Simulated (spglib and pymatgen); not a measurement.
Space group Fm-3m (No. 225); a = 11.570 Å, b = 11.570 Å, c = 11.570 Å, α = 90.00°, β = 90.00°, γ = 90.00°

| atom | site | symmetry | x | y | z |
|---|---|---|---|---|---|
| Zr | 24e | 4m.m | 0.0000 | 0.0000 | 0.2907 |
| Co | 32f | .3m | 0.1205 | 0.1205 | 0.1205 |
| Co | 32f | .3m | 0.3260 | 0.3260 | 0.3260 |
| Ge | 24d | m.mm | 0.0000 | 0.2500 | 0.2500 |
| Ge | 4a | m-3m | 0.0000 | 0.0000 | 0.0000 |

Task: Decompose the zone-centre vibrations into irreducible representations and say which are IR or Raman active.

Result: Point group m-3m, 29 atoms in the primitive cell, 87 modes. Γ = 3A1g + 3Eg + 3T1g + 5T2g + 3A2u + 3Eu + 10T1u + 5T2u. Acoustic: T1u. IR active: 9T1u. Raman active: 3A1g + 3Eg + 5T2g. Silent: 3T1g + 3A2u + 3Eu + 5T2u. (Labels as in phonopy's character tables, standard setting.)

Coordinates from mp-672654 of the Materials Project (computed, not measured). By spglib and pymatgen, symprec 0.01 Å.
